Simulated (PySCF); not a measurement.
Gas-phase reaction: 3 CH₃CF₃ + 3 C₂HF ⇌ 2 C₂F₆ + 4 C₂H₃ (vinyl)

Computed with PySCF (xtb for GFN2) and rigid-rotor harmonic-oscillator thermochemistry at 1 bar. † marks an energy on the PBE0/def2-TZVP geometry and frequencies; other levels use their own. 6-31G* has spherical d functions here. Open shells (unrestricted): C₂H₃ (vinyl) (multiplicity 2); the rest are closed-shell singlets. GFN2 has no spin-polarisation term. B3LYP is the form with VWN-RPA correlation. The harmonic model lacks anharmonicity and excited electronic states, which grow with temperature; levels with a mode under 35 cm⁻¹ are left out. Internal rotation in CH₃CF₃, C₂F₆ is treated as a harmonic vibration of one conformer, which makes the entropy rough.

ΔH° and ΔS° at 298 K: B3LYP/6-31G* 388 kJ, 55 J/K; BLYP/def2-TZVP† 425 kJ, 52 J/K; GFN2-xTB 947 kJ, 46 J/K; M06-2X/def2-TZVP† 451 kJ, 52 J/K; PBE/def2-SVP 410 kJ, 57 J/K; PBE/def2-TZVP† 419 kJ, 52 J/K.

**Question.** With the heat capacities included, give log10 K (1 bar) at 600, 800, 1400, 1600, 2500 K from B3LYP/6-31G*, BLYP/def2-TZVP†, GFN2-xTB, M06-2X/def2-TZVP†, PBE/def2-SVP, PBE/def2-TZVP†.

**Answer.** 
```json
[
 {"T (K)": "600", "B3LYP/6-31G*": "-30.9", "BLYP/def2-TZVP†": "-34.3", "GFN2-xTB": "-80.0", "M06-2X/def2-TZVP†": "-36.6", "PBE/def2-SVP": "-32.7", "PBE/def2-TZVP†": "-33.8"},
 {"T (K)": "800", "B3LYP/6-31G*": "-22.4", "BLYP/def2-TZVP†": "-25.0", "GFN2-xTB": "-59.4", "M06-2X/def2-TZVP†": "-26.7", "PBE/def2-SVP": "-23.8", "PBE/def2-TZVP†": "-24.7"},
 {"T (K)": "1400", "B3LYP/6-31G*": "-11.6", "BLYP/def2-TZVP†": "-13.2", "GFN2-xTB": "-32.8", "M06-2X/def2-TZVP†": "-14.1", "PBE/def2-SVP": "-12.3", "PBE/def2-TZVP†": "-13.0"},
 {"T (K)": "1600", "B3LYP/6-31G*": "-9.8", "BLYP/def2-TZVP†": "-11.2", "GFN2-xTB": "-28.4", "M06-2X/def2-TZVP†": "-12.0", "PBE/def2-SVP": "-10.4", "PBE/def2-TZVP†": "-11.0"},
 {"T (K)": "2500", "B3LYP/6-31G*": "-5.3", "BLYP/def2-TZVP†": "-6.3", "GFN2-xTB": "-17.3", "M06-2X/def2-TZVP†": "-6.8", "PBE/def2-SVP": "-5.6", "PBE/def2-TZVP†": "-6.1"}
]
```
